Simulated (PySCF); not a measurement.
Ge2H5, SMILES [GeH2][GeH3], multiplicity 2. The structure is a stationary point at PBE-D3(BJ)/def2-TZVP. The isomer is the one that the SMILES or the coordinates give; other isomers of the formula were not compared.

Computed with PBE-D3(BJ)/def2-TZVP (PySCF).

Harmonic wavenumbers (cm⁻¹): 95, 250, 349, 365, 527, 541, 745, 821, 843, 847, 2012, 2046, 2047, 2084, 2095. Rotational constants (GHz): 48.23, 2.148, 2.126; symmetry number 1.

Problem. Work out the zero-point energy and the ideal-gas rigid-rotor harmonic-oscillator thermochemistry at 298.15 K and 1 atm.

Solution. ZPE = ½ Σ hcν = ½ × 15666 cm⁻¹ = 93.70 kJ/mol. H − E(el) = 110.56 kJ/mol. Entropy in J/(mol K): translation 171.26, rotation 103.74, vibration 39.81, spin 5.76, total 320.57. G − E(el) = 14.98 kJ/mol. Cp = 82.45 J/(mol K). Modes under 150 cm⁻¹ make the vibrational entropy uncertain.
